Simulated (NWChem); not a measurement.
Species: C3H4BrF; SMILES C1CC1(F)Br

Results from NWChem. Pople sets run with spherical d functions. Geometry: optimised at PBE0/def2-SVP. Level: M05-2X/6-31G* with SMD (1 M gas to 1 M solution), gas-phase geometry.

```json
[
 {"solvent": "water", "dielectric constant": "78.4", "solvation free energy (kcal/mol)": "-1.7", "cavity-dispersion-structure term (kcal/mol)": "1.7", "dipole in solution (D)": "2.92"},
 {"solvent": "n-hexane", "dielectric constant": "1.88", "solvation free energy (kcal/mol)": "-4.7", "cavity-dispersion-structure term (kcal/mol)": "-3.2", "dipole in solution (D)": "2.58"},
 {"solvent": "chlorobenzene", "dielectric constant": "5.70", "solvation free energy (kcal/mol)": "-5.8", "cavity-dispersion-structure term (kcal/mol)": "-3.0", "dipole in solution (D)": "2.80"},
 {"solvent": "ethylene glycol", "dielectric constant": "40.2", "solvation free energy (kcal/mol)": "-3.4", "cavity-dispersion-structure term (kcal/mol)": "0.0", "dipole in solution (D)": "2.91"},
 {"solvent": "tetrahydrofuran", "dielectric constant": "7.43", "solvation free energy (kcal/mol)": "-5.2", "cavity-dispersion-structure term (kcal/mol)": "-2.3", "dipole in solution (D)": "2.83"}
]
```
